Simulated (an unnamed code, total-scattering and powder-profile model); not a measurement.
## What differs between two samples of Be₂Cu₃P?

Space group R-3m (no. 166), a = 4.7453 Å, c = 10.5865 Å.

| site | atom | x | y | z |
| --- | --- | --- | --- | --- |
| 9d | Cu | 1/3 | 1/6 | 1/6 |
| 3a | P | 0 | 0 | 0 |
| 6c | Be | 1/3 | 2/3 | 0.2866 |

The structure is made up (other elements in a known structure type) and was relaxed with DFT (PBEsol) in that symmetry; it need not be stable.

Simulated profile: kinematic lines, pseudo-Voigt shape with a Gaussian part from the instrument and a Lorentzian part 0.9λ/(D cos θ) + 4ε tan θ from the sample; no absorption or asymmetry.

Set-up: Mo Kα1+Kα2 X-rays, λ = 0.709319 Å (Kα1); 2° to 45° in steps of 0.013°; instrument width H² = U tan²θ + V tan θ + W with U = 0.0214, V = -0.00325, W = 0.00407 deg²; strongest peak 100000 counts, Poisson noise, background 5 % of it at low angle.

Reference scan (large, strain-free, randomly oriented crystallites), peaks as picked:

| 2θ (°) | height | FWHM (°) |
| --- | --- | --- |
| 10.626 | 100.0 | 0.103 |
| 11.538 | 91.2 | 0.105 |
| 12.547 | 10.6 | 0.082 |
| 17.193 | 2.5 | 0.069 |
| 17.298 | 1.2 | 0.042 |
| 18.343 | 7.4 | 0.067 |
| 18.455 | 3.5 | 0.051 |
| 20.253 | 72.3 | 0.066 |
| 20.378 | 35.0 | 0.056 |
| 20.754 | 42.6 | 0.067 |
| 20.881 | 21.3 | 0.057 |
| 21.340 | 99.1 | 0.067 |
| 21.471 | 48.7 | 0.059 |
| 21.722 | 19.5 | 0.067 |
| 21.855 | 9.4 | 0.060 |
| 23.191 | 25.0 | 0.067 |
| 23.334 | 12.3 | 0.062 |
| 25.244 | 51.3 | 0.068 |
| 25.399 | 25.2 | 0.065 |
| 26.686 | 13.5 | 0.069 |
| 26.850 | 6.6 | 0.066 |
| 27.534 | 2.1 | 0.067 |
| 27.834 | 19.8 | 0.069 |
| 28.006 | 9.6 | 0.068 |

Second sample, same set-up:

| 2θ (°) | height | FWHM (°) |
| --- | --- | --- |
| 10.631 | 100.0 | 0.123 |
| 11.542 | 89.6 | 0.127 |
| 12.548 | 10.4 | 0.132 |
| 17.197 | 2.3 | 0.163 |
| 18.343 | 6.8 | 0.100 |
| 20.254 | 66.9 | 0.091 |
| 20.374 | 35.2 | 0.045 |
| 20.755 | 40.7 | 0.090 |
| 20.879 | 21.7 | 0.044 |
| 21.341 | 92.1 | 0.094 |
| 21.469 | 48.2 | 0.048 |
| 21.722 | 19.3 | 0.080 |
| 21.853 | 10.0 | 0.047 |
| 23.192 | 22.8 | 0.092 |
| 23.333 | 12.0 | 0.051 |
| 25.244 | 47.1 | 0.092 |
| 25.398 | 24.2 | 0.062 |
| 26.685 | 12.6 | 0.092 |
| 26.848 | 6.5 | 0.068 |
| 27.532 | 2.3 | 0.071 |
| 27.835 | 18.2 | 0.093 |
| 28.005 | 9.3 | 0.070 |
| 28.946 | 5.3 | 0.129 |
| 29.121 | 2.8 | 0.052 |

Picked widths are read at half the prominence, so those of peaks with close neighbours or at the end of the range are artefacts.

With this source every line has a Kα2 partner of half the height 0.693° tan θ higher; where the pair is resolved both are picked and the widths read narrow. Widths of the Kα1 components of isolated lines, as a doublet fit would give them without noise (reference, second sample): 101 0.063° and 0.084°, 003 0.063° and 0.085°, 012 0.063° and 0.085°, 110 0.064° and 0.086°, 104 0.064° and 0.086°, 021 0.065° and 0.086°, 113 0.065° and 0.086°, 202 0.065° and 0.087°, 015 0.065° and 0.087°, 006 0.066° and 0.087°, 024 0.066° and 0.088°, 211 0.067° and 0.089°.

Q: Name the cause of the difference and estimate its size.

The peaks are wider. Take the Kα1 widths H, against H₀ of the reference:

| hkl | 2θ (°) | H (°) | H₀ (°) | β cos θ (10⁻³) | 4 sin θ |
| --- | --- | --- | --- | --- | --- |
| 101 | 10.62 | 0.084 | 0.063 | 0.652 | 0.370 |
| 003 | 11.54 | 0.085 | 0.063 | 0.654 | 0.402 |
| 012 | 12.55 | 0.085 | 0.063 | 0.654 | 0.437 |
| 110 | 17.19 | 0.086 | 0.064 | 0.654 | 0.598 |
| 104 | 18.34 | 0.086 | 0.064 | 0.653 | 0.638 |
| 021 | 20.25 | 0.086 | 0.065 | 0.655 | 0.703 |
| 113 | 20.75 | 0.086 | 0.065 | 0.654 | 0.721 |
| 202 | 21.34 | 0.087 | 0.065 | 0.654 | 0.741 |
| 015 | 21.72 | 0.087 | 0.065 | 0.654 | 0.754 |
| 006 | 23.19 | 0.087 | 0.066 | 0.655 | 0.804 |
| 024 | 25.24 | 0.088 | 0.066 | 0.656 | 0.874 |
| 211 | 26.69 | 0.089 | 0.067 | 0.655 | 0.923 |

With β = H − H₀²/H in radians, a Williamson–Hall line β cos θ = 0.9λ/D + 4ε sin θ has intercept 0.654×10⁻³ and slope 0.000×10⁻³, so D ≈ 98 nm and no strain shows.

The simulation used crystallites of 100 nm.

The run (unnamed code, cell relaxation, PBEsol, spin-polarised, Be2Cu3P, 6 atoms, k-mesh 8×8×8, cutoff 420 eV) took 39 s on 4 threads of Arm Neoverse V1, shared host.

[A formula made up here can match a known compound.]
